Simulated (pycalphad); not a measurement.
Source of the numbers: pycalphad with the COST 507 light-alloy database (1999); pressure 1 atm. These are 1990s assessments: newer ones move some temperatures and phases. Phase fractions are per mole of atoms.

Give the equilibrium state of Al-4.56Zn-2.54Sn (at.%) at 800 K.

FCC_A1, fraction 0.937, with 3.8 Zn, 0.11 Sn at.%; LIQUID, fraction 0.063, with 16.4 Zn, 38.4 Sn at.%.

Give the equilibrium state of Al-4.56Zn-2.54Sn (at.%) at 475 K.


```
T = 475.00 K, P = 101325 Pa, N = 1 mol of atoms
G = -15307 J/mol, H = 5163 J/mol, S = 43.09 J/(mol K)  (SER reference)
chemical potentials (J/mol): Al -14716, Zn -21606, Sn -25597
phase             fraction      x(Al)      x(Zn)      x(Sn)
FCC_A1              0.9741     0.9535     0.0465   2.31e-05
BCT_A5              0.0240     0.0071     0.0053     0.9876
LIQUID              0.0019     0.0125     0.1131     0.8744
```

FCC_A1 is fcc; BCT_A5 is bct (Sn).
